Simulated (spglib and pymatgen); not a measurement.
A powder of Sc₂GaB₂Ir₅ is tetragonal.

Simulated powder pattern, Cu Kα, λ = 1.54184 Å (kinematic, ideal powder, no thermal factors, no anomalous dispersion; the 18 strongest lines at most, above 1 %, up to 2θ = 90°):

```tsv
2θ (°)	I/Imax (%)
21.12	34
29.05	81
30.04	33
34.38	49
36.20	47
38.28	20
39.50	77
39.94	28
42.29	100
43.01	51
45.61	56
49.78	44
52.74	25
60.22	23
70.84	22
74.44	24
76.83	19
78.33	46
```

Problem. Index the lines and give the lattice centring and cell parameters.

Solution. Centring P, a = 9.4055 Å, b = 9.4055 Å, c = 3.0733 Å, α = 90.00°, β = 90.00°, γ = 90.00°. Lines: 21.12° (210), 29.05° (001), 30.04° (310), 34.38° (320), 36.20° (211), 38.28° (400), 39.50° (410), 39.94° (221), 42.29° (311), 43.01° (420), 45.61° (321), 49.78° (411), 52.74° (421), 60.22° (002), 70.84° (710)+(550), 74.44° (412), 76.83° (422), 78.33° (711)+(551). The structure behind the pattern has space group P4/mbm (No. 127); the lines alone need not fix it.

Coordinates from mp-1208983 of the Materials Project (computed, not measured). Worked out with spglib and pymatgen to 0.01 Å.
